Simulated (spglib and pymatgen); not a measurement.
# Er$_{7}$(TeRh)$_{2}$ structure problem

```cif
data_Er14Rh4Te4
_chemical_formula_sum 'Er14 Te4 Rh4'
_space_group_name_H-M_alt 'Imm2'
_space_group_IT_number 44
_space_group_name_Hall 'I 2 -2'
_cell_length_a 3.88695
_cell_length_b 15.67157
_cell_length_c 9.47149
_cell_angle_alpha 90.000
_cell_angle_beta 90.000
_cell_angle_gamma 90.000
loop_
_atom_site_label
_atom_site_type_symbol
_atom_site_symmetry_multiplicity
_atom_site_Wyckoff_symbol
_atom_site_fract_x
_atom_site_fract_y
_atom_site_fract_z
_atom_site_occupancy
Er1 Er 4 d 0.00000 0.13154 0.41493 1
Er2 Er 4 d 0.50000 0.18385 0.12399 1
Er3 Er 4 d 0.00000 0.35398 0.26672 1
Er4 Er 2 a 0.00000 0.00000 0.99927 1
Te1 Te 2 b 0.50000 0.00000 0.26423 1
Te2 Te 2 a 0.00000 0.00000 0.66119 1
Rh1 Rh 4 d 0.00000 0.23761 0.92745 1
```

Question: List the strongest reflections for Ag Kα radiation (λ = 0.560885 Å).

Answer: Simulated powder pattern, Ag Kα, λ = 0.560885 Å (kinematic, ideal powder, no thermal factors, no anomalous dispersion; the 30 strongest lines at most, above 1 %, up to 2θ = 30°):

```tsv
2θ (°)	I/Imax (%)	hkl
8.95	7.3	(101)
10.32	18	(130)
10.40	13	(013)
10.66	8.4	(042)
10.82	20	(051)
10.91	45	(112)
11.91	63	(033)
12.15	100	(141)
12.33	16	(060)
12.36	47	(132)
13.14	23	(103)
13.77	21	(123)
14.09	8.6	(062)
16.08	12	(114)
16.59	31	(200)
17.82	9.2	(082)
17.97	15	(172)
18.06	8.6	(163)
19.85	8.3	(251)
20.33	7.5	(190)
20.48	29	(233)
20.69	8.4	(145)
20.72	8.2	(260)
21.54	10	(174)
22.51	8.8	(1 10 1)
22.68	9.8	(165)
22.97	7.4	(136)
24.45	7.2	(282)
26.58	11	(341)+(2 10 0)
27.87	7.2	(1 11 4)
```

Structure: Materials Project mp-1205489, relaxed with DFT. By spglib and pymatgen, symprec 0.01 Å.
